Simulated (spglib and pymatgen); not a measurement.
PrMgNi$_{4}$ in F-43m

```cif
data_Mg4Ni16Pr4
_chemical_formula_sum 'Pr4 Mg4 Ni16'
_space_group_name_H-M_alt 'F-43m'
_space_group_IT_number 216
_space_group_name_Hall 'F -4 2 3'
_cell_length_a 7.04867
_cell_length_b 7.04867
_cell_length_c 7.04867
_cell_angle_alpha 90.000
_cell_angle_beta 90.000
_cell_angle_gamma 90.000
loop_
_atom_site_label
_atom_site_type_symbol
_atom_site_symmetry_multiplicity
_atom_site_Wyckoff_symbol
_atom_site_fract_x
_atom_site_fract_y
_atom_site_fract_z
_atom_site_occupancy
Pr1 Pr 4 b 0.50000 0.50000 0.50000 1
Mg1 Mg 4 c 0.25000 0.25000 0.25000 1
Ni1 Ni 16 e 0.87673 0.87673 0.87673 1
```

### Question
Decompose the zone-centre vibrations into irreducible representations and say which are IR or Raman active.

### Answer
Point group -43m, 6 atoms in the primitive cell, 18 modes. Γ = A1 + E + T1 + 4T2. Acoustic: T2. IR active: 3T2. Raman active: A1 + E + 3T2. Silent: T1. (Labels as in phonopy's character tables, standard setting.)

The structure is the DFT-relaxed one (GGA, GGA+U or r2SCAN) of Materials Project entry mp-13436. (spglib and pymatgen; tolerance 0.01 Å.)
